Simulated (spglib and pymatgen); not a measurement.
**NaPt$_{2}$: a form to analyse**

A powder of NaPt$_{2}$ is cubic.

Simulated powder pattern, Cu Kα, λ = 1.54184 Å (kinematic, ideal powder, no thermal factors, no anomalous dispersion; the 18 strongest lines at most, above 1 %, up to 2θ = 90°):

| 2θ (°) | I/Imax (%) |
|---|---|
| 20.50 | 100 |
| 39.84 | 81 |
| 41.69 | 81 |
| 48.52 | 35 |
| 53.20 | 25 |
| 64.52 | 27 |
| 71.06 | 29 |
| 74.85 | 19 |
| 84.69 | 9.7 |
| 85.91 | 33 |

**Question.** What lattice and cell parameters give these lines?

**Answer.** With 1/d² = (h² + k² + l²)/a², the values of sin²θ stand in the ratios 3 : 11 : 12 : 16 : 19 : 27 : 32 : 35 : 43 : 44. Centring F, a = b = c = 7.505 Å, α = β = γ = 90.00°. Lines: 20.50° (111), 39.84° (311), 41.69° (222), 48.52° (400), 53.20° (331), 64.52° (511)+(333), 71.06° (440), 74.85° (531), 84.69° (533), 85.91° (622). The structure behind the pattern has space group Fd-3m, origin choice 1 (No. 227); the lines alone need not fix it.

Structure: Materials Project mp-2271, relaxed with DFT. Analysis: spglib and pymatgen, 0.01 Å.
